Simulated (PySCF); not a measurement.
Input for PySCF: R-M06-2X/def2-TZVPP on CH4O2Pb (SMILES C[O][Pb][OH]), a point of a torsion scan. Elements past Kr take the def2 small-core potentials; no spin–orbit coupling.

```python
from pyscf import gto, dft

mol = gto.M(
    atom='''
    C    -1.32583990    0.08808281    0.35712612
    O    -1.32749912    1.46731428    0.23804950
    Pb   -1.24825515    3.12026394   -1.02971257
    O    -1.04774163    2.35859588   -2.98922074
    H    -0.90977237   -0.40465739   -0.53077785
    H    -2.34967203   -0.27944040    0.50448786
    H    -0.72810098   -0.20634177    1.22917026
    H    -1.00603057    1.45120102   -3.27498488
    ''',
    basis='def2-tzvpp',
    ecp={'Pb': 'def2-tzvpp'},
    charge=0, spin=0, verbose=4, max_memory=1800)
mf = dft.RKS(mol, xc='m062x').density_fit(auxbasis='def2-universal-jkfit')
mf.grids.level = 4
mf.conv_tol = 1e-9
mf.max_cycle = 150
mf.kernel()
mf.dip_moment()
```

What total energy does the run end on?

-383.7364 hartree.
